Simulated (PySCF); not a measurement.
B(H)(F)(vinyl) (C₂H₄BF), SMILES C=CBF. Atoms are numbered in the order given.

```xyz
8

B     -0.4318    -0.6364     0.0000
H     -1.6417    -0.5931     0.0000
F      0.1356    -1.8385     0.0000
C      0.4387     0.6410     0.0000
C     -0.1343     1.8579     0.0000
H      1.5342     0.5721     0.0000
H      0.4444     2.7883     0.0000
H     -1.2249     1.9673     0.0000
```

Coordinates come from a B3LYP-D3(BJ)/def2-SVP optimisation. Other conformers were not sampled.

Calculation: B3LYP/pcJ-1 (PySCF).

Isotropic couplings with Fermi-contact, spin-dipole and both spin-orbit terms, one fixed conformer, no vibrational averaging. Isotopes: 11B, 13C, 19F, 1H.

Computed spin–spin coupling constants:
```tsv
pair	bonds apart	J (Hz)
B1–H2	1	161.1
B1–F3	1	-177.1
B1–C4	1	76.5
C4–C5	1	67.5
C4–H6	1	152.0
C5–H7	1	167.0
C5–H8	1	167.8
B1–C5	2	6.7
B1–H6	2	1.1
H2–F3	2	65.8
H2–C4	2	21.7
F3–C4	2	22.9
C4–H7	2	-2.4
C4–H8	2	1.4
C5–H6	2	-3.8
H7–H8	2	4.3
B1–H7	3	14.6
B1–H8	3	9.0
H2–C5	3	2.0
H2–H6	3	5.8
F3–C5	3	26.5
F3–H6	3	2.0
H6–H7	3	13.9
H6–H8	3	21.1
F3–H7	4	5.1
```
